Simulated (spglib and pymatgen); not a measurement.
## Bi$_{8}$Te$_{9}$ structure problem

```
CELL_PARAMETERS angstrom
      2.24143     1.29409    34.89608
     -2.24143     1.29409    34.89608
      0.00000    -2.58818    34.89608
ATOMIC_POSITIONS crystal
  Bi 0.32537 0.32537 0.32537
  Bi 0.67463 0.67463 0.67463
  Bi 0.61760 0.61760 0.61760
  Bi 0.38240 0.38240 0.38240
  Bi 0.14753 0.14753 0.14753
  Bi 0.85247 0.85247 0.85247
  Bi 0.08783 0.08783 0.08783
  Bi 0.91217 0.91217 0.91217
  Te 0.20207 0.20207 0.20207
  Te 0.79793 0.79793 0.79793
  Te 0.03253 0.03253 0.03253
  Te 0.96747 0.96747 0.96747
  Te 0.43747 0.43747 0.43747
  Te 0.56253 0.56253 0.56253
  Te 0.26507 0.26507 0.26507
  Te 0.73493 0.73493 0.73493
  Te 0.50000 0.50000 0.50000
```

Question: Give the reciprocal lattice vectors (with 2π) and the volume of the Brillouin zone.

Answer: rows in 1/Å:
```
 1.4016   0.8092   0.0600
-1.4016   0.8092   0.0600
 0.0000  -1.6184   0.0600
```

Zone volume 0.4084 Å⁻³.

Question: How many irreducible k-points remain of a Γ-centred 9×9×9 mesh, with time reversal?

Answer: 85 of 729.

Question: Which high-symmetry points and path would a band plot use?

Answer: One answer among several that fit: the path of Hinuma et al. (seekpath, lattice type hR1): Γ–T, T–H_2, H_0–L, L–Γ, Γ–S_0, S_2–F, F–Γ.

```csv
point,k1,k2,k3
Γ,0.0000,0.0000,0.0000
T,0.5000,0.5000,0.5000
H_2,0.8324,0.1676,0.5000
H_0,0.5000,-0.1676,0.1676
L,0.5000,0.0000,0.0000
S_0,0.3338,-0.3338,0.0000
S_2,0.6662,0.0000,0.3338
F,0.5000,0.0000,0.5000
```

The structure is the DFT-relaxed one (GGA, GGA+U or r2SCAN) of Materials Project entry mp-580062. Worked out with spglib and pymatgen to 0.01 Å.
